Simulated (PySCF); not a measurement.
Metal–ligand bonds in Zn(NH2)1–Y. Gas-phase values, no solvent. One relaxed conformer stands for each flexible species; it need not be the lowest. Multiplicities are imposed; where one is given, others were not computed. Strings in code marks are SMILES.

The HOMO from two functionals at the same geometries (TPSS-D3(BJ)/def2-SVP), both in PySCF: PBE-D3(BJ)/def2-TZVP and TPSSh-D3(BJ)/def2-TZVP. 

| species | PBE-D3(BJ)/def2-TZVP (eV) |
|---|---|
| Y = Cl | -6.16 |
| Y = F | -6.24 |
| Y = CH3 ([Zn(NH2)(CH3)]) | -5.37 |
| Y = OCH3 ([Zn(NH2)(OCH3)]) | -5.79 |

Problem. What does TPSSh-D3(BJ)/def2-TZVP give for each?

Solution. 
- Y = Cl: -6.74
- Y = F: -6.81
- Y = CH3 ([Zn(NH2)(CH3)]): -5.93
- Y = OCH3 ([Zn(NH2)(OCH3)]): -6.40
Over these rows, drawn at random from the members with no instability flagged (it was tested for open shells, ions and some series alone), PBE minus TPSSh-D3(BJ): mean +0.58 eV, from +0.56 eV to +0.61 eV.
